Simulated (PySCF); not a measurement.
Gas-phase reaction: 2 SnCl3 + SnH3Cl = 3 SnHCl + 4 Cl

Energies from PySCF, thermal terms from the rigid-rotor harmonic-oscillator model, ideal gas at 1 bar. † marks an energy on the PBE0/def2-TZVP geometry and frequencies. MP2 and CCSD(T) freeze the core. Open shells (unrestricted): SnCl3 (multiplicity 2), Cl (multiplicity 2, electronic degeneracy 6); the rest are closed-shell singlets. Spin-orbit splitting is ignored; it lowers the true energy and changes the entropy of Cl. Sn: scalar-relativistic def2 core potential, no spin-orbit coupling. SnCl3, SnH3Cl, SnHCl: computed as isolated molecules; such fragments, hydroxides, amides, oligomers or adducts are transient or little studied in the gas. MP2 isn't extrapolated to the basis-set limit; its ΔH°(298 K) is 1068.6 kJ in def2-SVP and 1117.2 kJ in def2-TZVPP. CCSD(T) isn't extrapolated to the basis-set limit. The harmonic model lacks anharmonicity and excited electronic states, which grow with temperature; levels with a mode under 35 cm⁻¹ are left out. Soft modes under 120 cm⁻¹ make the harmonic entropy rough for SnCl3.

| level | ΔE electronic, kJ | ΔH°(298 K), kJ | ΔS°(298 K), J/K | ΔG°(2000 K), kJ |
|---|---|---|---|---|
| BLYP/def2-TZVP† | 1010 | 994 | 516 | -20 |
| CCSD(T)/def2-SVP† | 1000 | 984 | 516 | -30 |
| MP2/def2-SVP† | 1085 | 1069 | 516 | 54 |
| MP2/def2-TZVPP† | 1133 | 1117 | 516 | 103 |
| PBE0/def2-QZVP† | 1130 | 1114 | 516 | 99 |
| PBE0/def2-SVP† | 1108 | 1092 | 516 | 77 |
| r2SCAN/def2-TZVP† | 1169 | 1153 | 516 | 139 |
ΔH° is lowest at CCSD(T)/def2-SVP† and highest at r2SCAN/def2-TZVP†. No reference value is set beside these.
